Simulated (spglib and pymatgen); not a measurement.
Cs2LiScF6 in Fm-3m

Space group Fm-3m (No. 225); a = b = c = 8.7915 Å, α = β = γ = 90.00°

| atom | site | symmetry | x | y | z |
|---|---|---|---|---|---|
| Cs | 8c | -43m | 0.2500 | 0.2500 | 0.2500 |
| Li | 4b | m-3m | 0.5000 | 0.5000 | 0.5000 |
| Sc | 4a | m-3m | 0.0000 | 0.0000 | 0.0000 |
| F | 24e | 4m.m | 0.0000 | 0.0000 | 0.2347 |

Task: Do the factor-group analysis of the Γ-point phonons.

Result: Point group m-3m, 10 atoms in the primitive cell, 30 modes. Γ = A1g + Eg + T1g + 2T2g + 5T1u + T2u. Acoustic: T1u. IR active: 4T1u. Raman active: A1g + Eg + 2T2g. Silent: T1g + T2u. (Labels as in phonopy's character tables, standard setting.)

Coordinates from mp-1113081 of the Materials Project (computed, not measured). Analysis: spglib and pymatgen, 0.01 Å.
